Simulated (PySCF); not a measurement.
Gas-phase reaction: WOF4 + O2 = WO2F2 + F2O

Energies from PySCF, thermal terms from the rigid-rotor harmonic-oscillator model, ideal gas at 1 bar. † marks an energy on the PBE0/def2-TZVP geometry and frequencies; other levels use their own. CCSD(T) freezes the core. Open shells (unrestricted): O2 (multiplicity 3); the rest are closed-shell singlets. B3LYP is the form with VWN-RPA correlation. W: scalar-relativistic def2 core potential, no spin-orbit coupling. WO2F2: computed as isolated molecules; such fragments, hydroxides, amides, oligomers or adducts are transient or little studied in the gas. CCSD(T) isn't extrapolated to the basis-set limit; its ΔH°(298 K) is 473.4 kJ in def2-SVP and 443.1 kJ in def2-TZVPP. The harmonic model lacks anharmonicity and excited electronic states, which grow with temperature; levels with a mode under 35 cm⁻¹ are left out. Soft modes under 120 cm⁻¹ make the harmonic entropy rough for WOF4. Warning, large T1 diagnostic: WO2F2, WOF4 (CCSD(T)/def2-TZVPP†).

ΔH° and ΔS° at 298 K: B3LYP/def2-TZVP† 449 kJ, 21 J/K; CCSD(T)/def2-TZVPP† 443 kJ, 21 J/K; M06-2X/def2-TZVP† 461 kJ, 21 J/K; PBE0/def2-TZVP 457 kJ, 21 J/K; LDA/def2-TZVP† 423 kJ, 21 J/K.

With the heat capacities included, give log10 K (1 bar) at 500, 600, 1400, 1600, 2500 K from B3LYP/def2-TZVP†, CCSD(T)/def2-TZVPP†, M06-2X/def2-TZVP†, PBE0/def2-TZVP, LDA/def2-TZVP†.


```tsv
T (K)	B3LYP/def2-TZVP†	CCSD(T)/def2-TZVPP†	M06-2X/def2-TZVP†	PBE0/def2-TZVP	LDA/def2-TZVP†
500	-45.9	-45.2	-47.1	-46.7	-43.1
600	-38.1	-37.5	-39.1	-38.7	-35.8
1400	-15.9	-15.6	-16.3	-16.2	-14.9
1600	-13.8	-13.6	-14.2	-14.1	-12.9
2500	-8.6	-8.5	-8.9	-8.8	-8.1
```
